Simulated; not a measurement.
Job for the program: SC-NEVPT2 on SA-CASSCF(3,4)/cc-pV(T+d)Z on FSi (SMILES F[Si]), 2S+1 = 4, a spin state set in the input, which need not be the lowest. Files ending in .json are basis or fitting sets from the Basis Set Exchange.

Input for the program:
```yaml
crystal:
  periodic: [false, false, false]
  atoms:
    - {symbol: F, position_ang: [-0.00000000, -0.00000000, -0.98545702]}
    - {symbol: Si, position_ang: [0.00000000, 0.00000000, 0.63350808]}
basis:
  gaussian:
    orbitals: cc-pV_T+d_Z.json
magnetization: {spin_polarized: false, initial_magnetization: 3}
correlation: {method: sc_nevpt2, electrons: outside_noble_gas, active_space: {window: {electrons: 3, orbitals: 4}, states: [{multiplicity: 2, weights: [1]}, {multiplicity: 4, weights: [1]}]}}
output: {orbitals: {seedname: ./end}}
```

Program output:

```
WARN dft: RAYON_NUM_THREADS=2 ignored (pool sized by the plan → 2); use --threads N
Functional definition: HF
integrals: 0.02 GiB planned
809 factors; integrals over basis functions are off by at most 1.4e-7 eV
mean field: 0.17 GiB planned
mean field evaluation 1: about -10564.8603 eV, gradient 2.2e1 eV
mean field evaluation 2: about -10564.9446 eV, gradient 2.2e1 eV
mean field evaluation 4: about -10566.7881 eV, gradient 3.1e0 eV
mean field evaluation 8: about -10566.8580 eV, gradient 2.4e-1 eV
mean field evaluation 16: about -10566.8583 eV, gradient 1.6e-6 eV
mean field -10566.85833425 eV, -388.3248813100 hartree, gradient 1.6e-6 eV, S^2 3.750000; 0 other end points of the search recorded, 0 dependent functions left out
reference -10566.85833425 eV, -388.3248813100 hartree; 13, 10 occupied and 56, 59 virtual orbitals, 809 factors
configuration interaction: 0.15 GiB planned
configuration interaction: 0.00 GiB planned
state -10569.93027862 eV, -388.4377731834 hartree
state -10569.93027862 eV, -388.4377731834 hartree; corrected -10578.35728632 eV, -388.7474600041 hartree
configuration interaction: 0.00 GiB planned
state -10566.80116138 eV, -388.3227802458 hartree
state -10566.80116138 eV, -388.3227802458 hartree; corrected -10574.88463405 eV, -388.6198423870 hartree
Total energy: -10576.62096018 eV, -388.6836511955 hartree
```

The calculation finished and met its thresholds. The last total energy is the mean of the averaged states.

Cost: very roughly 3 core-seconds.
